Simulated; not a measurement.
Diatomic CH+, multiplicity 3 (an upper state: multiplicity 1 came lower at CCSD(T)/def2-TZVPP on PBE0 minima).

Constants: fifth-degree fit in 1/R to seven points, most abundant isotopes. In def2 and cc sets the state is the lowest found near the PBE0 minimum, followed along R.

Frozen-core correlation.

Run with an electronic-structure code.

Question: What bond length and harmonic frequency does PBE/def2-TZVPP give?

Answer: r_e = 1.150 Å, ω_e = 2574 cm⁻¹.

Question: What bond length and harmonic frequency does wB97X-V/def2-TZVPP give?

Answer: r_e = 1.144 Å, ω_e = 2649 cm⁻¹.

Question: What bond length and harmonic frequency does CCSD(T)/def2-TZVPP give?

Answer: r_e = 1.136 Å, ω_e = 2689 cm⁻¹.
